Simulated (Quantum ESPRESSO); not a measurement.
Field gradients of BP from the PAW reconstruction of the field gradient on a scalar-relativistic PBE ground state (a modified build of Quantum ESPRESSO, JTH datasets). The input of pw.x:

```
&CONTROL
  calculation = 'scf'
  prefix = 'x'
  pseudo_dir = './pseudo'
  outdir = './out'
  tprnfor = .true.
/
&SYSTEM
  ibrav = 0
  nat = 4
  ntyp = 2
  ecutwfc = 40
  ecutrho = 160
  occupations = 'fixed'
  nbnd = 12
/
&ELECTRONS
  conv_thr = 1e-11
/
ATOMIC_SPECIES
B 10.810 B.GGA_PBE-JTH.UPF
P 30.974 P.GGA_PBE-JTH.UPF
CELL_PARAMETERS angstrom
    3.188319950033     0.000000000000     0.000000000000
   -1.594159975016     2.761166072121     0.000000000000
    0.000000000000     0.000000000000     5.290070000000
ATOMIC_POSITIONS crystal
B      0.666667000000     0.333333000000     0.500410000000
B      0.333333666667     0.666666333333     0.000410000000
P      0.666667000000     0.333333000000     0.874590000000
P      0.333333666667     0.666666333333     0.374590000000
K_POINTS automatic
8 8 4 0 0 0
```
The cell comes from the Materials Project (a computed structure). It is BP in P6₃mc; whether this form has been observed was not checked. Stability against distortions was not tested.

Vzz is the sum of three terms, each taken along its main axis: the smooth valence density, the ions (nucleus and frozen core) with the augmentation charges of all other spheres, and the all-electron minus smooth density in the atom's own sphere. The split hangs on the datasets.  Cores are frozen. P had no test against all-electron runs.

```tsv
site	smooth valence density	ions and other spheres	own sphere	Vzz (a.u.)
P (atoms 3, 4)	0.007	-0.002	[?]	[?]
```

Problem. Some entries are withheld; supply them.

Solution. 
- P (atoms 3, 4), own sphere: 0.055
- P (atoms 3, 4), Vzz (a.u.): 0.060
